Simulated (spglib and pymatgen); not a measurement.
Space group P2₁/m (No. 11); a = 5.291 Å, b = 6.654 Å, c = 9.199 Å, α = 90.00°, β = 90.66°, γ = 90.00°

```tsv
atom	site	symmetry	x	y	z
Na	4f	1	0.7694	0.0043	0.2344
Cu	2e	m	0.2174	0.7500	0.3505
As	2e	m	0.2965	0.2500	0.4260
C	2e	m	0.2730	0.7500	0.0737
O	2e	m	0.7170	0.2500	0.0636
O	2e	m	0.0592	0.7500	0.1417
O	2e	m	0.4722	0.7500	0.1580
O	4f	1	0.2063	0.0478	0.3208
O	2e	m	0.1617	0.2500	0.5943
O	2e	m	0.6235	0.2500	0.4480
```

Task: Decompose the zone-centre vibrations into irreducible representations and say which are IR or Raman active.

Result: Point group 2/m, 24 atoms in the primitive cell, 72 modes. Γ = 22Ag + 14Bg + 14Au + 22Bu. Acoustic: Au + 2Bu. IR active: 13Au + 20Bu. Raman active: 22Ag + 14Bg. Silent: none. (Labels as in phonopy's character tables, standard setting.)

Coordinates from mp-771032 of the Materials Project (computed, not measured). By spglib and pymatgen, symprec 0.01 Å.
